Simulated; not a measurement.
Worked example: self-consistent single point of InAs (R3m, 2 atoms in the cell) in the unnamed code.

Level of theory: LDA (PW92), default PAW files made with PBE (plane waves; the unnamed code).

```
CELL_PARAMETERS angstrom
      0.00000     3.02091     3.02091
      3.02091     0.00000     3.02091
      3.02091     3.02091     0.00000
ATOMIC_POSITIONS crystal
  In 0.00478 0.00478 0.00478
  As 0.25000 0.25000 0.25000
```

Reference input (self-consistent single point, DFT, LDA (PW92), plane waves, default PAW files made with PBE): basis.ecutwfc = 420 eV; kpoints.mp_grid.grid = 7 7 7; hamiltonian.xc = lda; hamiltonian.pseudopotentials = {kind: paw} (the program's default PAW files); scf.occupations.method = fermi_dirac; scf.occupations.width = 0.05 eV. This run's input differs from it in these lines:

Input for the unnamed code:
```diff
@@ -12,3 +12,3 @@
 kpoints:
-  mp_grid: { grid: [7, 7, 7] }
+  mp_grid: { grid: [22, 22, 22] }
 hamiltonian:
```

The program printed (abridged):

```
SCF iter   1: F=—  HF=-10231.243986 eV  |F-HF|=—  |Δ(HF+E_count)|=         —  Δρ=7.07e-3  dr2=2.26e-2  ethr=1.77e-3  ⟨swp⟩=6.0  Hψ=91368  notcnv=0
all-band conjugate gradients solve this SCF's bands
preconditioner: auto → none
SCF iter   2: F=—  HF=-10231.235922 eV  |F-HF|=—  |Δ(HF+E_count)|=   8.06e-3  Δρ=2.41e-3  dr2=1.48e-3  ethr=8.08e-5  ⟨swp⟩=3.0  Hψ=39904  notcnv=0
   [... lines left out ...]
SCF iter   5: F=—  HF=-10231.235675 eV  |F-HF|=—  |Δ(HF+E_count)|=   3.70e-6  Δρ=1.97e-5  dr2=1.63e-7  ethr=7.33e-8  ⟨swp⟩=2.5  Hψ=26926  notcnv=0
SCF iter   6: F=-10231.235675 eV  HF=-10231.235675 eV  |F-HF|=4.17e-10  |Δ(HF+E_count)|=   2.59e-8  Δρ=4.61e-6  dr2=1.16e-8  ethr=3.57e-10  ⟨swp⟩=5.0  Hψ=78433  notcnv=0
the last iteration of the SCF fills more bands at one k-point than at another …
SCF 1 converged in 6 iterations: F = -10231.235675 eV  dr2 = 1.16e-8
Free energy (F): -10231.235675 eV
Internal energy: -10231.235598 eV  (E = F + TS)
E sigma→0 (E₀):  -10231.235636 eV
Entropy (-TS):   -0.000078 eV (-0.039 meV/atom)
Fermi energy:    7.757277 eV
--- Forces (eV/Å), atoms counted from 1 ---
  atom   1  In    -0.23721608    -0.23721608    -0.23721608
  atom   2  As     0.23721606     0.23721606     0.23721606
--- Stress (GPa, compression-positive) ---
       -0.410036       0.691308       0.691308
        0.691308      -0.410036       0.691308
        0.691308       0.691308      -0.410036
  P = ⅓ Tr σ = -0.4100 GPa (-4.100 kbar)
  The stress holds the Pulay correction. Without it, at fixed plane waves, as pw.x and ABINIT print it: P = -0.4370 GPa
```

The run converged in 6 iterations. Against the reference run the free energy falls by 4.4 meV/atom, the pressure moves little (-0.38 to -0.41 GPa) and the largest force hardly changes (0.407 to 0.411 eV/Å).

The starting cell has typed, rounded lattice constants, without a prior relaxation at this level. Its lattice was rescaled by up to half a per cent. One atom was moved a little off its site on purpose. The unnamed code's pressure includes its estimate of the finite-basis (Pulay) stress. The run gives no clean gap (levels at the Fermi energy touch, overlap or are partly filled at this smearing), which alone does not show that the compound is a metal.

Cost on one core of a shared machine: roughly 30 s.
